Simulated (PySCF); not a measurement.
Gas-phase reaction: 2 SiH₂ + H₃SiCCH + 2 C₂H₅ → 3 vinylsilane

Method: PySCF energies (xtb for GFN2) plus ideal-gas RRHO corrections (1 bar). S°(298 K) at PBE0/def2-TZVP differs from the NASA 1993 table for C₂H₅ (+9 J/mol/K); whether the harmonic model or the table's entry is off was not settled. † marks an energy on the PBE0/def2-TZVP geometry and frequencies; other levels use their own. CCSD(T) freezes the core. Open shells (unrestricted): C₂H₅ (multiplicity 2); the rest are closed-shell singlets. GFN2 has no spin-polarisation term. B3LYP is the form with VWN-RPA correlation. CCSD(T) isn't extrapolated to the basis-set limit; its ΔH°(298 K) is -697.7 kJ in def2-SVP and -720.5 kJ in def2-TZVPP. The harmonic model lacks anharmonicity and excited electronic states, which grow with temperature; levels with a mode under 35 cm⁻¹ are left out. Internal rotation in C₂H₅, vinylsilane is treated as a harmonic vibration of one conformer, which makes the entropy rough.

| level | ΔE electronic, kJ | ΔH°(298 K), kJ | ΔS°(298 K), J/K | ΔG°(1800 K), kJ |
|---|---|---|---|---|
| B3LYP/def2-TZVP† | -718 | -694 | -337 | -104 |
| CCSD(T)/def2-TZVPP† | -745 | -721 | -337 | -131 |
| GFN2-xTB | -747 | -728 | -326 | -167 |
| HF/def2-TZVP† | -621 | -596 | -337 | -6 |
| r2SCAN/def2-TZVP† | -754 | -730 | -337 | -140 |
| ωB97M-V/def2-TZVP† | -753 | -728 | -337 | -138 |
ΔH° is lowest at r2SCAN/def2-TZVP† and highest at HF/def2-TZVP†. No reference value is set beside these.
